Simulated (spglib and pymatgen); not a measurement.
Space group P2₁/m (No. 11); a = 5.406 Å, b = 7.550 Å, c = 8.223 Å, α = 90.00°, β = 92.40°, γ = 90.00°

```json
[
 {"atom": "Nd", "site": "2e", "symmetry": "m", "x": "0.0331", "y": "0.2500", "z": "0.4343"},
 {"atom": "Ta", "site": "4f", "symmetry": "1", "x": "0.4738", "y": "0.0073", "z": "0.6992"},
 {"atom": "Ta", "site": "2a", "symmetry": "-1", "x": "0.0000", "y": "0.0000", "z": "0.0000"},
 {"atom": "O", "site": "2e", "symmetry": "m", "x": "0.4408", "y": "0.2500", "z": "0.3122"},
 {"atom": "O", "site": "2e", "symmetry": "m", "x": "0.0876", "y": "0.2500", "z": "0.9835"},
 {"atom": "O", "site": "2e", "symmetry": "m", "x": "0.3514", "y": "0.2500", "z": "0.6604"},
 {"atom": "O", "site": "4f", "symmetry": "1", "x": "0.2657", "y": "0.5377", "z": "0.4668"},
 {"atom": "O", "site": "4f", "symmetry": "1", "x": "0.8465", "y": "0.0565", "z": "0.2134"},
 {"atom": "O", "site": "4f", "symmetry": "1", "x": "0.3184", "y": "0.5497", "z": "0.1211"}
]
```

Q: List the spots of the zero-order Laue zone for the beam along [211].

A: one of each Friedel pair, out to 0.72 1/Å (kinematic intensities, thin crystal, no double diffraction; above 0.5 % of the strongest):

```json
[
 {"hkl": "0 1 -1", "g (1/Å)": "0.180", "d (Å)": "5.559", "I (%)": "1.9"},
 {"hkl": "1 -1 -1", "g (1/Å)": "0.254", "d (Å)": "3.930", "I (%)": "5.4"},
 {"hkl": "1 0 -2", "g (1/Å)": "0.300", "d (Å)": "3.338", "I (%)": "100"},
 {"hkl": "1 -2 0", "g (1/Å)": "0.323", "d (Å)": "3.094", "I (%)": "24"},
 {"hkl": "0 2 -2", "g (1/Å)": "0.360", "d (Å)": "2.780", "I (%)": "8.7"},
 {"hkl": "1 1 -3", "g (1/Å)": "0.424", "d (Å)": "2.360", "I (%)": "0.7"},
 {"hkl": "1 -3 1", "g (1/Å)": "0.457", "d (Å)": "2.188", "I (%)": "0.8"},
 {"hkl": "2 -2 -2", "g (1/Å)": "0.509", "d (Å)": "1.965", "I (%)": "11"},
 {"hkl": "2 -1 -3", "g (1/Å)": "0.526", "d (Å)": "1.901", "I (%)": "5.7"},
 {"hkl": "0 3 -3", "g (1/Å)": "0.540", "d (Å)": "1.853", "I (%)": "5.7"},
 {"hkl": "2 -3 -1", "g (1/Å)": "0.553", "d (Å)": "1.808", "I (%)": "2.0"},
 {"hkl": "1 2 -4", "g (1/Å)": "0.578", "d (Å)": "1.730", "I (%)": "0.6"},
 {"hkl": "2 0 -4", "g (1/Å)": "0.599", "d (Å)": "1.669", "I (%)": "11"},
 {"hkl": "1 -4 2", "g (1/Å)": "0.615", "d (Å)": "1.627", "I (%)": "30"},
 {"hkl": "2 -4 0", "g (1/Å)": "0.646", "d (Å)": "1.547", "I (%)": "31"},
 {"hkl": "0 4 -4", "g (1/Å)": "0.720", "d (Å)": "1.390", "I (%)": "5.2"}
]
```

Structure: Materials Project mp-28653, relaxed with DFT. Analysis: spglib and pymatgen, 0.01 Å.
